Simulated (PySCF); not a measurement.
Gas-phase reaction: TeF₄ + 2 F₂O ⇌ TeO₂ + 4 F₂

Method: PySCF energies (xtb for GFN2) plus ideal-gas RRHO corrections (1 bar). † marks an energy on the PBE0/def2-TZVP geometry and frequencies; other levels use their own. CCSD(T) freezes the core. All species are closed-shell singlets. Te: scalar-relativistic def2 core potential, no spin-orbit coupling. CCSD(T) isn't extrapolated to the basis-set limit. Warning, large T1 diagnostic: TeO₂ (CCSD(T)/def2-SVP†). Warning, point group unlike the PBE0 one: TeF₄ (GFN2-xTB).

```tsv
level	ΔH°(298 K), kJ
BLYP/def2-TZVP†	___
CCSD(T)/def2-SVP†	758
GFN2-xTB	772
M06-2X/def2-TZVP†	936
PBE/def2-TZVP†	847
PBE0/def2-TZVP	___
ωB97M-V/def2-TZVP†	___
```

**Question.** Some entries are withheld; supply them.

**Answer.** 
- BLYP/def2-TZVP†, ΔH°(298 K), kJ: 811
- PBE0/def2-TZVP, ΔH°(298 K), kJ: 884
- ωB97M-V/def2-TZVP†, ΔH°(298 K), kJ: 895
